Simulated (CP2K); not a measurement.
## CP2K run on ScRu3 (P1, 4 atoms in the cell): self-consistent single point

Level of theory: LDA (Pade form), GPW, DZVP-MOLOPT-SR-GTH basis, GTH-PADE potentials (GTH_POTENTIALS) (CP2K 2026.2).

This input was run:

```
&GLOBAL
  PROJECT run
  RUN_TYPE ENERGY_FORCE
  PRINT_LEVEL MEDIUM
&END GLOBAL
&FORCE_EVAL
  METHOD Quickstep
  STRESS_TENSOR ANALYTICAL
  &DFT
    BASIS_SET_FILE_NAME BASIS_MOLOPT
    POTENTIAL_FILE_NAME GTH_POTENTIALS
    &QS
      METHOD GPW
      EPS_DEFAULT 1E-10
    &END QS
    &MGRID
      CUTOFF 600
      REL_CUTOFF 50
      NGRIDS 5
    &END MGRID
    &SCF
      SCF_GUESS ATOMIC
      EPS_SCF 1E-6
      MAX_SCF 100
      ADDED_MOS 10
      &DIAGONALIZATION
        ALGORITHM STANDARD
      &END DIAGONALIZATION
      &MIXING
        METHOD BROYDEN_MIXING
        ALPHA 0.2
        NBUFFER 10
      &END MIXING
      &SMEAR ON
        METHOD FERMI_DIRAC
        ELECTRONIC_TEMPERATURE [K] 1160.45
      &END SMEAR
    &END SCF
    &KPOINTS
      SCHEME MONKHORST-PACK 5 5 5
    &END KPOINTS
    &XC
      &XC_FUNCTIONAL PADE
      &END XC_FUNCTIONAL
    &END XC
    &PRINT
      &MO
        EIGENVALUES T
        OCCUPATION_NUMBERS T
        NDIGITS 8
        FILENAME mo
        &EACH
          QS_SCF 0
        &END EACH
        ADD_LAST NUMERIC
      &END MO
      &MULLIKEN ON
      &END MULLIKEN
    &END PRINT
  &END DFT
  &SUBSYS
    &CELL
      A 3.93844000 0.00000000 0.00000000
      B 0.00000000 3.93844000 0.00000000
      C 0.00000000 0.00000000 3.93844000
      PERIODIC XYZ
    &END CELL
    &COORD
      SCALED
      Sc      -0.00012900     0.00403500     0.00420600
      Ru      -0.00060600     0.49985100     0.49146500
      Ru       0.49985100     0.00286100     0.50013200
      Ru       0.50088400     0.49325300     0.00419700
    &END COORD
    &KIND Sc
      BASIS_SET DZVP-MOLOPT-SR-GTH
      POTENTIAL GTH-PADE-q11
    &END KIND
    &KIND Ru
      BASIS_SET DZVP-MOLOPT-SR-GTH
      POTENTIAL GTH-PADE-q16
    &END KIND
  &END SUBSYS
  &PRINT
    &FORCES ON
    &END FORCES
    &STRESS_TENSOR ON
    &END STRESS_TENSOR
  &END PRINT
&END FORCE_EVAL
```

Log, with long lists cut:

```
 GLOBAL| Method name                                                        CP2K
 GLOBAL| Project name                                                        run
 GLOBAL| Run type                                                   ENERGY_FORCE

 CELL| Volume [angstrom^3]:                                            61.090362
 CELL| Vector a [angstrom]:       3.938     0.000     0.000   |a| =     3.938440
 CELL| Vector b [angstrom]:       0.000     3.938     0.000   |b| =     3.938440
 CELL| Vector c [angstrom]:       0.000     0.000     3.938   |c| =     3.938440
 CELL| Angle (b,c), alpha [degree]:                                    90.000000
 CELL| Angle (a,c), beta  [degree]:                                    90.000000
 CELL| Angle (a,b), gamma [degree]:                                    90.000000
 CELL| Numerically orthorhombic:                                             YES
 CELL| Periodicity                                                           XYZ

 DFT| Spin restricted Kohn-Sham (RKS) calculation                            RKS
 DFT| Multiplicity                                                             2
 DFT| Number of spin states                                                    1
 DFT| Charge                                                                   0
 DFT| XC density smoothing                                                  NONE
 DFT| XC derivatives                                                          PW

 QS| Method:                                                                 GPW
 QS| Density plane wave grid type                        NON-SPHERICAL FULLSPACE
 QS| Number of grid levels:                                                    5
 QS| Density cutoff [a.u.]:                                                300.0
 QS| Multi grid cutoff [a.u.]: 1) grid level                               300.0
   [... lines left out ...]
 BRILLOUIN| Wavefunction type                                            COMPLEX
 BRILLOUIN| List of Kpoints [2 Pi/Bohr]                                       63
 BRILLOUIN| Number           Weight            X              Y              Z
 BRILLOUIN|     1           0.01600       -0.40000       -0.40000       -0.40000
 BRILLOUIN|     2           0.01600       -0.40000       -0.40000       -0.20000
 BRILLOUIN|     3           0.01600       -0.40000       -0.40000        0.00000
   [... 60 lines left out ...]
 *******************************************************************************

 Extrapolation method: initial_guess

 Re-scaling the density matrix to get the right number of electrons
                  # Electrons              Trace(P)               Scaling factor
                           59                59.000                        1.000

 Number of electrons:                                                         59
 Number of occupied orbitals:                                                 30
 Number of molecular orbitals:                                                40

 Number of orbital functions:                                                104
 Number of independent orbital functions:                                    104
 SCF WAVEFUNCTION OPTIMIZATION

  Step     Update method      Time    Convergence         Total energy    Change
     1 NoMix/Diag. 0.20E+00      -     7.84150372      -332.2180659905 -3.32E+02
     2 Broy./Diag. 0.20E+00      -     0.46386364      -336.3518319790 -4.13E+00
     3 Broy./Diag. 0.20E+00      -     0.12314203      -332.1974779529  4.15E+00
     4 Broy./Diag. 0.20E+00      -     0.27764578      -331.3188800619  8.79E-01
     5 Broy./Diag. 0.20E+00      -     0.02394881      -330.5079498592  8.11E-01
     6 Broy./Diag. 0.20E+00      -     0.05156254      -330.7479163625 -2.40E-01
     7 Broy./Diag. 0.20E+00      -     0.02456161      -330.8164266272 -6.85E-02
   [... 3 lines left out ...]
    11 Broy./Diag. 0.20E+00      -     0.00017916      -330.8642329535  5.94E-04
    12 Broy./Diag. 0.20E+00      -     0.00010952      -330.8640283199  2.05E-04
    13 Broy./Diag. 0.20E+00      -     0.00000824      -330.8643306348 -3.02E-04
    14 Broy./Diag. 0.20E+00      -     0.00001055      -330.8642697403  6.09E-05
    15 Broy./Diag. 0.20E+00      -     0.00000047      -330.8642591469  1.06E-05
  *** SCF run converged in    15 steps ***

  Electronic density on regular grids:        -58.9999999993        0.0000000007
  Core density on regular grids:               58.9999999973       -0.0000000027
  Total charge density on r-space grids:       -0.0000000019
  Total charge density g-space grids:          -0.0000000019

  Overlap energy of the core charge distribution:               0.00000000000000
  Self energy of the core charge distribution:               -592.49278192506904
  Core Hamiltonian energy:                                    141.01695226602072
  Hartree energy:                                             156.74294649657560
  Exchange-correlation energy:                                -36.12422919687371
  Electronic entropic energy:                                  -0.00714678880634
  Fermi energy:                                                 0.53754192601094

  Total energy:                                              -330.86425914688374
  Total energy (extrapolated to T->0):                       -330.86068575248055

                     Mulliken Population Analysis

 #  Atom  Element  Kind  Atomic population                           Net charge
       1     Sc       1         12.023005                             -1.023005
       2     Ru       2         15.659869                              0.340131
       3     Ru       2         15.658338                              0.341662
       4     Ru       2         15.658788                              0.341212
 # Total charge                             59.000000                  0.000000

 ENERGY| Total FORCE_EVAL ( QS ) energy [hartree]           -330.864256807486697

 FORCES| Atomic forces [hartree/bohr]
 FORCES|   Atom     x               y               z               |f|
 FORCES|      1  4.19190539E-04 -5.20117082E-03 -6.00576909E-03   7.95595129E-03
 FORCES|      2  2.40919988E-04  2.93750135E-03  5.24924940E-03   6.02009766E-03
 FORCES|      3 -2.11435739E-04 -2.10538418E-03  3.33883529E-03   3.95286842E-03
 FORCES|      4 -4.48596897E-04  4.36695336E-03 -2.58525697E-03   5.09461229E-03
 FORCES| Sum     7.78908808E-08 -2.10029517E-06 -2.94136149E-06
 FORCES| Total atomic force                                       3.61509533E-06

 STRESS| Analytical stress tensor [bar]
 STRESS|                        x                   y                   z
 STRESS|      x       -2.57889388330E+05  -4.56672737666E+01   8.83163679936E+01
 STRESS|      y       -4.56672737666E+01  -2.57921758403E+05  -2.00006182530E+02
 STRESS|      z        8.83163679936E+01  -2.00006182530E+02  -2.58484221650E+05
 STRESS| 1/3 Trace                                            -2.58098456127E+05
```

The run converged in 15 iterations.

The starting cell comes from a database of computed structures (which also holds hypothetical and non-ambient phases and stackings), without a prior relaxation at this level. Its atoms were displaced at random from the sites of space group no. 221. Spin polarisation is off. Values carry the incompleteness of an atom-centred basis. With a pressure of about -26 GPa the cell is away from its equilibrium volume at this level.

Cost on one core of a shared machine: roughly 80 s.
